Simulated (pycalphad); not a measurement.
Source of the numbers: pycalphad with the COST 507 light-alloy database (1999); pressure 1 atm. No gas phase is included, though pure Al would boil below 3050 K. The database dates from 1999; later assessments differ in places, in temperatures and in the compounds included. Kinetics are ignored, which matters at the lower temperatures.

### Question
How does the equilibrium phase assembly of W-50.9Al (at.%) change on cooling from 3050 K to 550 K?

### Answer
```json
[
 {"T (K)": "1925.6", "phases above": "bcc + liquid", "phases below": "AL2W + bcc"},
 {"T (K)": "1602.6", "phases above": "AL2W + bcc", "phases below": "AL7W3 + bcc"},
 {"T (K)": "1580.0", "phases above": "AL7W3 + bcc", "phases below": "AL77W23 + bcc"},
 {"T (K)": "1571.0", "phases above": "AL77W23 + bcc", "phases below": "AL4W + bcc"}
]
```
Changes were sought between steps of 100 K, so a narrower field can be missed. At the top of the range, 3050 K, the alloy is not yet fully liquid: it holds liquid + bcc.

Database names, with the compositions (at.%) that they take in these runs: AL2W: Al 67 W 33; AL4W: Al 80 W 20.
